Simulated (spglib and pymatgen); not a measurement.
```cif
data_Cs2O38P10Ti6
_chemical_formula_sum 'Cs2 Ti6 P10 O38'
_space_group_name_H-M_alt 'Cm'
_space_group_IT_number 8
_space_group_name_Hall 'C -2y'
_cell_length_a 9.44776
_cell_length_b 14.32858
_cell_length_c 6.40188
_cell_angle_alpha 90.000
_cell_angle_beta 105.773
_cell_angle_gamma 90.000
loop_
_atom_site_label
_atom_site_type_symbol
_atom_site_symmetry_multiplicity
_atom_site_Wyckoff_symbol
_atom_site_fract_x
_atom_site_fract_y
_atom_site_fract_z
_atom_site_occupancy
Cs1 Cs 2 a 0.09750 0.00000 0.52410 1
Ti1 Ti 4 b 0.36730 0.12340 0.18180 1
Ti2 Ti 2 a 0.76540 0.00000 0.84310 1
P1 P 4 b 0.00000 0.18490 0.99970 1
P2 P 2 a 0.16990 0.50000 0.30270 1
P3 P 4 b 0.46370 0.14660 0.73020 1
O1 O 4 b 0.07410 0.41090 0.26200 1
O2 O 4 b 0.37990 0.14510 0.49040 1
O3 O 4 b 0.36280 0.11260 0.86550 1
O4 O 4 b 0.42560 0.25960 0.14150 1
O5 O 4 b 0.16000 0.16220 0.11250 1
O6 O 2 a 0.27280 0.50000 0.15160 1
O7 O 4 b 0.11070 0.40460 0.77950 1
O8 O 2 a 0.26990 0.50000 0.53860 1
O9 O 2 a 0.31650 0.00000 0.18620 1
O10 O 4 b 0.00190 0.24520 0.78630 1
O11 O 4 b 0.41830 0.40440 0.90410 1
```

**Question.** List the strongest reflections for Cu Kα radiation (λ = 1.54184 Å).

**Answer.** Simulated powder pattern, Cu Kα, λ = 1.54184 Å (kinematic, ideal powder, no thermal factors, no anomalous dispersion; the 30 strongest lines at most, above 1 %, up to 2θ = 90°):

```json
[
 {"2θ (°)": "11.53", "d (Å)": "7.677", "I/Imax (%)": "11", "hkl": "(110)"},
 {"2θ (°)": "12.35", "d (Å)": "7.164", "I/Imax (%)": "59", "hkl": "(020)"},
 {"2θ (°)": "19.00", "d (Å)": "4.671", "I/Imax (%)": "55", "hkl": "(021)"},
 {"2θ (°)": "19.53", "d (Å)": "4.546", "I/Imax (%)": "17", "hkl": "(200)"},
 {"2θ (°)": "20.45", "d (Å)": "4.343", "I/Imax (%)": "36", "hkl": "(111)"},
 {"2θ (°)": "21.01", "d (Å)": "4.228", "I/Imax (%)": "60", "hkl": "(130)"},
 {"2θ (°)": "23.17", "d (Å)": "3.838", "I/Imax (%)": "57", "hkl": "(220)"},
 {"2θ (°)": "23.97", "d (Å)": "3.712", "I/Imax (%)": "56", "hkl": "(-1 3 1)"},
 {"2θ (°)": "24.34", "d (Å)": "3.656", "I/Imax (%)": "48", "hkl": "(-2 2 1)"},
 {"2θ (°)": "27.04", "d (Å)": "3.297", "I/Imax (%)": "42", "hkl": "(131)"},
 {"2θ (°)": "27.37", "d (Å)": "3.259", "I/Imax (%)": "27", "hkl": "(201)"},
 {"2θ (°)": "28.64", "d (Å)": "3.117", "I/Imax (%)": "100", "hkl": "(-1 1 2)"},
 {"2θ (°)": "28.83", "d (Å)": "3.097", "I/Imax (%)": "15", "hkl": "(041)"},
 {"2θ (°)": "29.76", "d (Å)": "3.002", "I/Imax (%)": "29", "hkl": "(-3 1 1)"},
 {"2θ (°)": "30.12", "d (Å)": "2.967", "I/Imax (%)": "17", "hkl": "(221)"},
 {"2θ (°)": "30.14", "d (Å)": "2.965", "I/Imax (%)": "29", "hkl": "(310)"},
 {"2θ (°)": "31.80", "d (Å)": "2.814", "I/Imax (%)": "30", "hkl": "(240)"},
 {"2θ (°)": "32.69", "d (Å)": "2.739", "I/Imax (%)": "13", "hkl": "(-2 4 1)"},
 {"2θ (°)": "32.77", "d (Å)": "2.733", "I/Imax (%)": "36", "hkl": "(150)"},
 {"2θ (°)": "33.75", "d (Å)": "2.656", "I/Imax (%)": "11", "hkl": "(112)"},
 {"2θ (°)": "40.32", "d (Å)": "2.237", "I/Imax (%)": "11", "hkl": "(-3 3 2)"},
 {"2θ (°)": "41.69", "d (Å)": "2.167", "I/Imax (%)": "11", "hkl": "(420)"},
 {"2θ (°)": "43.46", "d (Å)": "2.082", "I/Imax (%)": "10", "hkl": "(350)+(-2 6 1)"},
 {"2θ (°)": "44.10", "d (Å)": "2.054", "I/Imax (%)": "11", "hkl": "(003)"},
 {"2θ (°)": "45.97", "d (Å)": "1.974", "I/Imax (%)": "11", "hkl": "(023)"},
 {"2θ (°)": "46.17", "d (Å)": "1.966", "I/Imax (%)": "12", "hkl": "(401)+(152)"},
 {"2θ (°)": "50.99", "d (Å)": "1.791", "I/Imax (%)": "10", "hkl": "(080)"},
 {"2θ (°)": "53.14", "d (Å)": "1.723", "I/Imax (%)": "9.9", "hkl": "(441)"},
 {"2θ (°)": "54.06", "d (Å)": "1.696", "I/Imax (%)": "14", "hkl": "(370)"},
 {"2θ (°)": "57.74", "d (Å)": "1.597", "I/Imax (%)": "11", "hkl": "(-2 0 4)"}
]
```

The structure is the DFT-relaxed one (GGA, GGA+U or r2SCAN) of Materials Project entry mp-561121. Worked out with spglib and pymatgen to 0.01 Å.
